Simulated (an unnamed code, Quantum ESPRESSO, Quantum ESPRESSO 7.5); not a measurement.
# Band edges of 1T-TiSTe, 1 layer under strain

How do the band edges of 1T-TiSTe, 1 layer move against the vacuum when the sheet is stretched?

Method: plane-wave DFT, PBE, GBRV ultrasoft pseudopotentials (geometry by the unnamed code with PAW datasets; geometry under PBE), in Quantum ESPRESSO 7.5.

## 1. The structure

The cell holds 3 atoms: 1 Te, 1 Ti and 1 S. Its edges and angles: a = 3.580 Å, b = 3.580 Å, c = 18.372 Å, α = 90.0°, β = 90.0°, γ = 120.0°. It derives from TiSTe. Vacuum lies along c.

This sheet is a model structure: its symmetry is held, and its stability is not tested here.

## 2. Relaxation with the unnamed code

The geometry comes first, from a plane-wave PAW code, so that the later runs on this slab share one structure.

input.yaml

```yaml
crystal:
  lattice:
    - [3.58, 0.0, 0.0]
    - [-1.79, 3.1003709455, 0.0]
    - [0.0, 0.0, 18.3717493294]
  atoms:
    - { symbol: Te, position: [0.6666666667, 0.3333333333, 0.4082354851] }
    - { symbol: Ti, position: [0.0, 0.0, 0.5142505601] }
    - { symbol: S, position: [0.3333333333, 0.6666666667, 0.5917645149] }
kpoints:
  mp_grid: { grid: [12, 12, 1] }
hamiltonian:
  xc: pbe
scf:
  occupations: { method: fermi_dirac, width: 0.05 }
  convergence: { dr2_threshold: 1.0e-08 }
efield:
  axis: 3
  dipole_correction: true
  ramp_position: 0.97
  ramp_width: 0.04
relax:
  f_tol: 0.01
  cell: { fix: [c, alpha, beta] }
output:
  write_potential: true
  write_density: true
  volumetric_format: npy
```

Launch:

```sh
> dft run input.yaml --threads 2 --pin off --max-ram 4096MiB --backend cpu --events-out ev --progress --plain --runs-dir out
```

Numbers of over 12 decimals in the logs are rounded to 6 here.

The program printed:

```text
Warning: relax.cell: scf.convergence.dr2_threshold = 1e-8 eV is looser than the 3e-10 eV advised for a relaxation that steers and ends on the stress (1e-10 eV for each atom of the cell: 3). What an SCF threshold leaves in a stress goes as its square root, and in the free energy as the threshold itself, and one threshold admits the most on a small cell: [figures from the program's tests cut] Set scf.convergence.dr2_threshold to 3e-10 eV or tighter. The threshold is an SCF's pass mark: one that does not reach it within its budget of iterations ends unconverged, or closes short of it on a stop that the run arms, and scf.convergence.dr2_threshold's page says what that costs each kind of run
Engine: dft, aarch64-unknown-linux-gnu
Pseudopotentials: kind: paw
Pseudopotential: Te, paw, valence charge 16, recommended cutoff 420 eV (normal), Te.paw
Pseudopotential: Ti, paw, valence charge 12, recommended cutoff 420 eV (normal), Ti.paw
Pseudopotential: S, paw, valence charge 6, recommended cutoff 420 eV (normal), S.paw
Functional definition: PBE
  parameter kappa = 0.804
  parameter beta = 0.066725
  exchange = pbe_x(kappa = kappa, mu = beta*pi^2/3)
  correlation = pbe_c(beta = beta)
Crystal: 3 atoms, lattice volume = 203.914 Å³
Basis set: ecut = 420 eV, 3943 PW (Γ), exchange–correlation on 48×48×250 points (8 copies of the dense FFT grid, shifted against one another)
Bands: 21, of which v1, the nominal top of the filled ones, is band 17 counted from 1 (16 counted from 0)
Symmetry: 6 space group operations
Space group: P3m1 (ITA 156), of the structure as read, at distance tolerance 5.9e-5 Å
k-points: 19 of 144 (time reversal used)
Non-local potential: Te, projectors of the file, l = 0: 2, l = 1: 2, l = 2: 2, l = 3: 2
Non-local potential: Ti, projectors of the file, l = 0: 3, l = 1: 2, l = 2: 3, l = 3: 1
Non-local potential: S, projectors of the file, l = 0: 2, l = 1: 2, l = 2: 2
PAW form: soft (Blöchl's): semilocal exchange-correlation on the pseudo side does not see the compensation charge
PAW one-centre angular grid: Te, 590 points (default); XC on 64 Gauss nodes
PAW one-centre angular grid: Ti, 590 points (default); XC on 64 Gauss nodes
PAW one-centre angular grid: S, 110 points (default); XC on 64 Gauss nodes
Initial density: superposition of atomic densities (neutral atoms: chi_scale 0, normalization atom), corrected by the library's trained network
Initial wavefunctions: pseudopotential atomic-orbital guess
Functional: x = pbe(κ = 0.804, μ = 0.219515), c = pbe(β = 0.066725)
SCF iter   1: F=—  HF=-10384.637200 eV  |F-HF|=—  |Δ(HF+E_count)|=         —  Δρ=3.75e-3  dr2=3.67e-1  ethr=1.77e-3  p=-0.101 e·Å  D=-8.95e-2 V/Å  ΔV_dip=1.64 eV  dr2_dipole=1.23e-1  V_vac-E_F(+/−)=5.89/4.25 eV  ⟨swp⟩=8.6  Hψ=2261  notcnv=0
efield: sawtooth ramp at fractional position 0.9700 (set: `efield.ramp_position`, or a place that a band, a saddle search or an elastic batch's reference lends), width 0.0400; the density the first Hamiltonian is built on has a dipole p = -0.101 e·Å; the dipole correction subtracts the counter field D = -8.95e-2 V/Å, which shifts the + side's vacuum level by +1.64 eV against the − side's; the planar-averaged density in the ramp window peaks in size at 5.5e-5 e/Å³
preconditioner: auto → LDOS  [metal: Δε(μ)=0.094 eV  Ē_g=6.225 eV  σ=0.050 eV  W_gap=0.43  n_scr=10 (ndim 8)  ℏωp=10.4 eV  f_vac=0.619  D(μ)=1.10/eV (n_scr^D=4)  β→1.0]
SCF iter   2: F=—  HF=-10384.812343 eV  |F-HF|=—  |Δ(HF+E_count)|=   1.75e-1  Δρ=1.26e-2  dr2=2.49e0  ethr=1.08e-3  p=0.030 e·Å  D=2.62e-2 V/Å  ΔV_dip=-0.48 eV  dr2_dipole=6.36e-1  V_vac-E_F(+/−)=5.31/5.79 eV  ⟨swp⟩=3.1  Hψ=732  notcnv=0  recentre
SCF iter   3: F=—  HF=-10384.605570 eV  |F-HF|=—  |Δ(HF+E_count)|=   2.07e-1  Δρ=1.52e-3  dr2=3.24e-2  ethr=1.08e-3  p=-0.068 e·Å  D=-6.06e-2 V/Å  ΔV_dip=1.11 eV  dr2_dipole=8.77e-3  V_vac-E_F(+/−)=5.61/4.49 eV  ⟨swp⟩=2.9  Hψ=649  notcnv=0
SCF iter   4: F=—  HF=-10384.603205 eV  |F-HF|=—  |Δ(HF+E_count)|=   2.36e-3  Δρ=3.70e-4  dr2=3.77e-4  ethr=9.54e-5  p=-0.056 e·Å  D=-5.01e-2 V/Å  ΔV_dip=0.92 eV  dr2_dipole=7.04e-5  V_vac-E_F(+/−)=5.55/4.63 eV  ⟨swp⟩=1.6  Hψ=566  notcnv=0
SCF iter   5: F=—  HF=-10384.603367 eV  |F-HF|=—  |Δ(HF+E_count)|=   1.62e-4  Δρ=1.46e-4  dr2=1.26e-4  ethr=1.11e-6  p=-0.054 e·Å  D=-4.82e-2 V/Å  ΔV_dip=0.89 eV  dr2_dipole=1.59e-5  V_vac-E_F(+/−)=5.54/4.65 eV  ⟨swp⟩=2.4  Hψ=699  notcnv=0
SCF iter   6: F=—  HF=-10384.603361 eV  |F-HF|=—  |Δ(HF+E_count)|=   6.60e-6  Δρ=4.98e-5  dr2=9.14e-6  ethr=3.71e-7  p=-0.055 e·Å  D=-4.84e-2 V/Å  ΔV_dip=0.89 eV  dr2_dipole=7.25e-7  V_vac-E_F(+/−)=5.54/4.65 eV  ⟨swp⟩=2.4  Hψ=613  notcnv=0
SCF iter   7: F=—  HF=-10384.603373 eV  |F-HF|=—  |Δ(HF+E_count)|=   1.26e-5  Δρ=1.11e-5  dr2=4.51e-7  ethr=2.69e-8  p=-0.054 e·Å  D=-4.83e-2 V/Å  ΔV_dip=0.89 eV  dr2_dipole=9.48e-8  V_vac-E_F(+/−)=5.54/4.65 eV  ⟨swp⟩=2.2  Hψ=500  notcnv=0
SCF iter   8: F=—  HF=-10384.603374 eV  |F-HF|=—  |Δ(HF+E_count)|=   2.14e-7  Δρ=2.79e-6  dr2=1.19e-8  ethr=1.33e-9  p=-0.055 e·Å  D=-4.84e-2 V/Å  ΔV_dip=0.89 eV  dr2_dipole=3.86e-10  V_vac-E_F(+/−)=5.54/4.65 eV  ⟨swp⟩=2.0  Hψ=543  notcnv=0
SCF iter   9: F=-10384.603374 eV  HF=-10384.603374 eV  |F-HF|=6.35e-9  |Δ(HF+E_count)|=   3.91e-8  Δρ=9.11e-7  dr2=2.17e-9  ethr=2.94e-11  p=-0.055 e·Å  D=-4.84e-2 V/Å  ΔV_dip=0.89 eV  dr2_dipole=5.52e-11  V_vac-E_F(+/−)=5.54/4.65 eV  ⟨swp⟩=9.0  Hψ=2500  notcnv=0
SCF 1 converged in 9 iterations: F = -10384.603374 eV  dr2 = 2.17e-9
  greatest PAW one-centre occupation: 0.999 electrons in one spin orbital (limit 2), on the Ti atom at site 1 (counted from 0), in its partial waves of l = 0
relax step   1: F+E_penalty+E_count = -10384.60337360 eV  Δ(F+E_penalty+E_count) = +0.000e0 eV  max|allowed force component| = 1.539e0 eV/Å  Δτ_max = 0.0000 Å  P = -1.663 GPa  Ω = 203.914 Å³  fix = [c, alpha, beta]  reactions: c -2.519 GPa  (9 SCF iters, accepted)
Crystal: 3 atoms, lattice volume = 206.394 Å³
Basis set: ecut = 420 eV, 3973 PW (Γ), exchange–correlation on 48×48×250 points (8 copies of the dense FFT grid, shifted against one another)
Initial density: handed on by an earlier stage of this run
Initial wavefunctions: those handed on with the density
iter 1 solved again at ethr=1.12e-3 eV; its pass at ethr=3.10e-3 eV (dr2=3.82e-1 eV) is discarded
SCF iter   1: F=—  HF=-10384.792674 eV  |F-HF|=—  |Δ(HF+E_count)|=         —  Δρ=8.64e-3  dr2=3.93e-1  ethr=1.12e-3  p=-0.055 e·Å  D=-4.84e-2 V/Å  ΔV_dip=0.89 eV  dr2_dipole=1.83e-2  V_vac-E_F(+/−)=5.57/4.68 eV  ⟨swp⟩=1.2  Hψ=2745  notcnv=0
[...]
SCF 3 converged in 8 iterations: F = -10384.771814 eV  dr2 = 3.21e-9
relax step   3: F+E_penalty+E_count = -10384.77181364 eV  Δ(F+E_penalty+E_count) = -3.337e-2 eV  max|allowed force component| = 7.284e-2 eV/Å  Δτ_max = 0.0671 Å  P = +0.026 GPa  Ω = 204.894 Å³  energy of the carried Pulay correction = -3.334e-5 eV  fix = [c, alpha, beta]  reactions: c +0.008 GPa  (8 SCF iters, accepted)
[...]
relax step   4: F+E_penalty+E_count = -10384.77207036 eV  Δ(F+E_penalty+E_count) = -2.567e-4 eV  max|allowed force component| = 1.697e-2 eV/Å  Δτ_max = 0.0033 Å  P = +0.019 GPa  Ω = 205.183 Å³  energy of the carried Pulay correction = -4.311e-5 eV  fix = [c, alpha, beta]  reactions: c +0.003 GPa  (7 SCF iters, accepted)
[...]
relax step   5: F+E_penalty+E_count = -10384.77210280 eV  Δ(F+E_penalty+E_count) = -3.244e-5 eV  max|allowed force component| = 5.387e-4 eV/Å  Δτ_max = 0.0017 Å  P = +0.008 GPa  Ω = 205.407 Å³  energy of the carried Pulay correction = -5.070e-5 eV  fix = [c, alpha, beta]  reactions: c +0.000 GPa  (5 SCF iters, accepted)
Basis set: ecut = 420 eV, 3961 PW (Γ), exchange–correlation on 50×50×250 points (8 copies of the dense FFT grid, shifted against one another)
Initial wavefunctions: pseudopotential atomic-orbital guess (no wavefunctions were taken with the density)
iter 1 solved again at ethr=4.07e-7 eV; its pass at ethr=3.10e-3 eV (dr2=1.38e-4 eV) is discarded
SCF iter   1: F=—  HF=-10384.771264 eV  |F-HF|=—  |Δ(HF+E_count)|=         —  Δρ=6.36e-5  dr2=1.85e-7  ethr=4.07e-7  p=-0.026 e·Å  D=-2.28e-2 V/Å  ΔV_dip=0.42 eV  dr2_dipole=8.66e-10  V_vac-E_F(+/−)=5.08/4.67 eV  ⟨swp⟩=4.1  Hψ=3364  notcnv=0
efield: sawtooth ramp at fractional position 0.9700 (set: `efield.ramp_position`, or a place that a band, a saddle search or an elastic batch's reference lends), width 0.0400; the density the first Hamiltonian is built on has a dipole p = -0.026 e·Å; the dipole correction subtracts the counter field D = -2.28e-2 V/Å, which shifts the + side's vacuum level by +0.42 eV against the − side's; the planar-averaged density in the ramp window peaks in size at 1.8e-6 e/Å³
eigensolver tolerance schedule: the retry pair's looser diagonalisation over-reported the residual by 746.70 of it (diagonalisation noise at 0.11 of the residual, at the tolerance the schedule requests for it); recorded, not acted on — ethr = c·dr2/N_el stays at c = 1.0e-1
preconditioner: auto → LDOS  [metal: Δε(μ)=0.039 eV  Ē_g=6.525 eV  σ=0.050 eV  W_gap=0.19  n_scr=16 (ndim 8)  ℏωp=10.4 eV  f_vac=0.631  D(μ)=1.33/eV (n_scr^D=6)  β→1.0]
SCF iter   2: F=—  HF=-10384.772154 eV  |F-HF|=—  |Δ(HF+E_count)|=   8.90e-4  Δρ=2.37e-6  dr2=4.00e-8  ethr=5.44e-10  p=-0.026 e·Å  D=-2.28e-2 V/Å  ΔV_dip=0.42 eV  dr2_dipole=8.33e-10  V_vac-E_F(+/−)=5.08/4.67 eV  ⟨swp⟩=3.1  Hψ=885  notcnv=0
SCF iter   3: F=—  HF=-10384.772154 eV  |F-HF|=—  |Δ(HF+E_count)|=   6.46e-7  Δρ=3.07e-6  dr2=1.34e-7  ethr=2.94e-11  p=-0.026 e·Å  D=-2.28e-2 V/Å  ΔV_dip=0.42 eV  dr2_dipole=2.46e-8  V_vac-E_F(+/−)=5.08/4.67 eV  ⟨swp⟩=12.6  Hψ=3143  notcnv=0  recentre
SCF iter   4: F=-10384.772154 eV  HF=-10384.772153 eV  |F-HF|=1.04e-6  |Δ(HF+E_count)|=   4.00e-7  Δρ=8.64e-7  dr2=3.57e-9  ethr=2.94e-11  p=-0.026 e·Å  D=-2.28e-2 V/Å  ΔV_dip=0.42 eV  dr2_dipole=5.19e-10  V_vac-E_F(+/−)=5.08/4.67 eV  ⟨swp⟩=7.2  Hψ=2584  notcnv=0
SCF 6 converged in 4 iterations: F = -10384.772154 eV  dr2 = 3.57e-9
relax step   6: F+E_penalty+E_count = -10384.77215436 eV  Δ(F+E_penalty+E_count) = -5.155e-5 eV  max|allowed force component| = 5.452e-4 eV/Å  Δτ_max = 0.0000 Å  P = +0.008 GPa  Ω = 205.407 Å³  fix = [c, alpha, beta]  reactions: c +0.001 GPa  stress off target by 1.16e-2 GPa on what of the cell is left free  SCF on the basis re-selected at this cell (its energy is not comparable with the rows above)  (4 SCF iters)
basis re-selected at this cell: Δ(F+E_penalty+E_count) = -5.155e-5 eV, ΔP = +0.000 GPa vs the last step (what re-selecting the basis moved, of the pressure what is left beyond the Pulay correction that the steps carried, after the strain that the cell walked since its last selection, with what the two solves' SCF thresholds leave and, on support functions, any second-order correction that the steps lacked; it is no measure of the basis error at this ecutwfc). The dense FFT grid was sized anew with the basis: this SCF ran on 25×25×125 points, the steps before it on 24×24×125, so part of this shift can come from that change (see relax.cell in the input reference). [rest of the remark cut]
WARN: The input density's exchange-correlation potential varies sharply where the density is thin. Do not read a vacuum level from v_tot or v_xc, or from such a field of the output density. On a cell that repeats whose density bears no net charge and no dipole along the vacuum's axis use v_es (v_loc + v_h of the components); under efield.dipole_correction with no amplitude use v_es + v_field, which holds any external [...]
SCF converged after 4 iterations
Free energy (F): -10384.772154 eV
Harris-Foulkes:  -10384.772153 eV  (|F-HF|=1.04e-6)
Internal energy: -10384.761541 eV  (E = F + TS)
E sigma→0 (E₀):  -10384.766848 eV
Entropy (-TS):   -0.010613 eV (-3.538 meV/atom)
Fermi energy:    -0.027894 eV
Dipole field:    D = -0.022766 V/Å  (p = -0.025843 e·Å, saw-weighted, corrected)
Work function:   Φ+ = 5.0845 eV   Φ− = 4.6662 eV
Levels:          The Fermi level and band energies are counted from a zero that moves with the ramp; work functions are not
--- Per-component energies (eV) ---
  E_band       = -770.287849
  E_kinetic    = 559.016965
  E_local      = -18316.509691  (includes V_loc(G=0)·N_el)
  E_nonlocal   = -274.476235
  E_hartree    = 9065.333777
  E_xc         = -319.213627
  E_vxc        = -313.918970  (∫ρ·V_xc dr)
  E_paw        = -6309.754036  (= ΣΔE_a)
  E_vpaw       = -554.931021  (= ΣTr[D̂ρ^β])
  E_aug_tail   = -0.000072  (compensation charges beyond the density's cutoff)
  E_efield     = 0.000294  (sawtooth field / dipole correction)
  E_vefield    = -0.138982  (∫n·V_field dr)
  E_ewald      = 5210.841085
  E_smearing   = -0.010613  (= −TS)
  E_closure    = -0.000000  (closes the sum)
  Σ components = -10384.772154   (vs F -10384.772154, Δ=0.00e0)
--- Forces (eV/Å), atoms counted from 1 ---
  atom   1  Te     0.00000000     0.00000000     0.00003329
  atom   2  Ti     0.00000000    -0.00000000    -0.00054704
  atom   3  S      0.00000000    -0.00000000     0.00050827
  max |Σ_I F_I| component: 5.48e-6 eV/Å
--- Stress (GPa, compression-positive) ---
        0.011594      -0.000000       0.000000
       -0.000000       0.011594       0.000000
        0.000000       0.000000       0.000510
  P = ⅓ Tr σ = 0.0079 GPa (0.079 kbar)
--- Band table (eV; the first three rows and the last of 19) ---
  k-point 0: bands = [... 13 lower, -3.1607, -2.1117, 0.1663, 0.1663, 0.8699, 0.8699, 1.0055, 3.3432]
  k-point 1: bands = [... 13 lower, -3.1475, -1.9476, -0.2439, -0.0457, 0.5294, 1.0390, 1.3020, 2.9189]
  k-point 2: bands = [... 13 lower, -3.1187, -1.7696, -1.2706, -0.3854, 0.3671, 1.2301, 1.3226, 2.4342]
  k-point 18: bands = [... 13 lower, -4.1862, -3.1774, -2.6012, -2.3265, 0.7656, 0.8568, 1.0288, 2.1551]
--- Relaxed structure (5 steps of the walk, 5 accepted, 1 SCFs on fresh bases) ---
  F+E_penalty+E_count = -10384.77215436 eV   max|allowed force component| = 5.452e-4 eV/Å   (the final SCF, on the basis selected at the relaxed cell)
  cell:  # Å, volume = 205.4065 Å³
    - [3.593077, 0.0, 0]
    - [-1.796539, 3.111696, 0]
    - [0, 0, 18.3717493294]
  atoms:
    - { symbol: Te, position: [0.666667, 0.333333, 0.413773] }
    - { symbol: Ti, position: [0, 0, 0.517178] }
    - { symbol: S, position: [0.333333, 0.666667, 0.583299] }
```

The job ended after 19 s (2 threads of Arm Neoverse V2, shared host; peak memory 0.46 GiB; 38 s of CPU time).

Step by step:

```csv
step,energy less that of the first step (eV),largest force component (eV/Å),pressure (GPa),volume (Å³)
1,0.0000,1.5391,-1.66,203.91
2,-0.1351,0.7633,0.76,206.39
3,-0.1684,0.0728,0.03,204.89
4,-0.1687,0.0170,0.02,205.18
5,-0.1687,0.0005,0.01,205.41
6*,-0.1688,0.0005,0.01,205.41
```

Relaxation steps marked * repeat the geometry before them on a plane-wave basis chosen anew for their cell, so energy and pressure can jump there.

```csv
cell as run,before,after,change
a (Å),3.580,3.593,+0.4 %
b (Å),3.580,3.593,+0.4 %
```

The atoms that moved most (Å, along periodic axes as changes of fractional coordinates times the final cell, across vacuum about the mean position):

```csv
atom,dx,dy,dz,length
S3,0.000,0.000,-0.156,0.156
Te1,0.000,0.000,0.102,0.102
Ti2,0.000,0.000,0.054,0.054
```

The relaxed structure:

```cif
data_structure
_symmetry_space_group_name_H-M 'P 1'
_symmetry_Int_Tables_number 1
_cell_length_a 3.5931
_cell_length_b 3.5931
_cell_length_c 18.3717
_cell_angle_alpha 90.000
_cell_angle_beta 90.000
_cell_angle_gamma 120.000
_cell_volume 205.41
loop_
_atom_site_label
_atom_site_type_symbol
_atom_site_fract_x
_atom_site_fract_y
_atom_site_fract_z
_atom_site_occupancy
Te1 Te 0.66667 0.33333 0.41377 1
Ti2 Ti 0.00000 0.00000 0.51718 1
S3 S 0.33333 0.66667 0.58330 1
```

Numbers from this step:

| Property | Result |
| --- | --- |
| free energy | -10384.7722 eV |
| energy at zero smearing | -10384.7668 eV |
| smearing term TS | 0.01061 eV |
| Fermi energy | -0.02789 eV |
| symmetry operations | 6 |
| work function of the upper face | 5.084 eV |
| work function of the lower face | 4.666 eV |
| dipole along the normal | -0.02584 e·Å |

(Continued in part 2 of 2.)

[Logs are printed without paths, hosts, clocks, repeated set-up lines and the standing remarks that a program may print on its own settings, such as how far it seeks lower states.]

[Hosts, paths, dates, database ids (printed as entryN), source tags and the programs' standing remarks are cut or masked in the printed files.]

[Maps of the electrostatic potential energy from the unnamed code leave out the sawtooth potential of an applied field or a dipole correction, so their vacuum need not be flat; planar profiles and work functions include it.]
